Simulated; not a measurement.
Mean bond length (Å) of eight silicon and germanium compounds: PBE-D3(BJ) beside B3LYP-D3(BJ), computed with an electronic-structure code for isolated molecules in the bases named; differences from unrounded values. The eight are the first of their class met in an unordered collection, after screening for sound electronic states; none was chosen by its value. Each level has its own optimised geometry.

```tsv
molecule	basis	B3LYP-D3(BJ)	PBE-D3(BJ)	difference
CH10O2Si3, SMILES OC[Si@H](O)[SiH2][SiH3]	def2-SVP	1.521	1.531	0.010
C3H6F2Si, SMILES F[C@@H]1C([SiH3])[C@H]1F	def2-SVP	1.406	1.414	0.008
Si(H)(PH2)3 (H7P3Si), SMILES P[SiH](P)P	def2-SVP	1.691	1.701	0.010
C2H10OSi2, SMILES [SiH2]([SiH3])CCO	def2-SVP	1.432	1.441	0.009
C4H13NSi, SMILES [C@H]([SiH3])(C)NCC	def2-SVP	1.296	1.304	0.008
C₂H₃ClO₂Si, SMILES C1=CO[SiH](Cl)O1	def2-SVP	1.466	1.475	0.010
1,2-dihydrosiline (C5H8Si), SMILES C1=CC[SiH2]C=C1	def2-SVP	1.359	1.367	0.008
C₂H₆GeSi, SMILES C1[SiH2][GeH2][CH]=1	def2-SVP	1.591	1.599	0.008
```

PBE-D3(BJ) lies below B3LYP-D3(BJ) in 0 and above it in 8 of the eight; the mean signed difference is 0.009 and the largest 0.010 Å.
